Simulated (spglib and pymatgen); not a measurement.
Bi₃Se₄Br structure problem

Bi3Se4Br: monoclinic, a = 21.1474 Å, b = 4.1255 Å, c = 12.2032 Å, α = 90.00°, β = 113.96°, γ = 90.00°.

Q: Compute d for (3 -1 2) and (120) and their interplanar angle.

A: d(3 -1 2) = 2.695 Å, d(120) = 2.051 Å, angle between normals 125.8°; both lie in the zone [-4 2 7].

Q: Compute d for (0 3 -2) and (1 -2 2) and their interplanar angle.

A: d(0 3 -2) = 1.335 Å, d(1 -2 2) = 1.899 Å, angle between normals 170.0°; both lie in the zone [2 -2 -3].

Q: Give the spacings of the planes (-1 -1 3) and (-2 1 1) and the angle between them.

A: d(-1 -1 3) = 2.857 Å, d(-2 1 1) = 3.780 Å, angle between normals 117.3°; both lie in the zone [-4 -5 -3].

Structure: Materials Project mp-29857, relaxed with DFT. By spglib and pymatgen, symprec 0.01 Å.
